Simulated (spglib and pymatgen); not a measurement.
# BiOF in P2₁

```cif
data_Bi2F2O2
_chemical_formula_sum 'Bi2 O2 F2'
_space_group_name_H-M_alt 'P21'
_space_group_IT_number 4
_space_group_name_Hall 'P 2yb'
_cell_length_a 4.00549
_cell_length_b 4.01446
_cell_length_c 5.83502
_cell_angle_alpha 90.000
_cell_angle_beta 90.007
_cell_angle_gamma 90.000
loop_
_atom_site_label
_atom_site_type_symbol
_atom_site_symmetry_multiplicity
_atom_site_Wyckoff_symbol
_atom_site_fract_x
_atom_site_fract_y
_atom_site_fract_z
_atom_site_occupancy
Bi1 Bi 2 a 0.24790 0.25595 0.28293 1
O1 O 2 a 0.24875 0.75309 0.49874 1
F1 F 2 a 0.75802 0.24702 0.00163 1
```

Task: How many optical modes are there at Γ, of which symmetry, and which show in IR and Raman spectra?

Result: Point group 2, 6 atoms in the primitive cell, 18 modes. Γ = 9A + 9B. Acoustic: A + 2B. IR active: 8A + 7B. Raman active: 8A + 7B. Silent: none. (Labels as in phonopy's character tables, standard setting.)

Task: State what symmetry allows for the dielectric, piezoelectric and elastic tensors.

Result: 
- Point group: 2
- Centre of inversion: no
- Chiral (Sohncke) group: yes
- Spontaneous polarisation: allowed, components y
- Dielectric tensor: 4 independent; non-zero ε11, ε22, ε33, ε13
- Piezoelectric tensor: 8 independent; non-zero d14, d16, d21, d22, d23, d25, d34, d36
- Elastic tensor: 13 independent; non-zero C11, C12, C13, C15, C22, C23, C25, C33, C35, C44, C46, C55, C66

(Cartesian frame: b along y, a along x; Voigt indices.)

Structure: Materials Project mp-1399519, relaxed with DFT. Analysis: spglib and pymatgen, 0.01 Å.
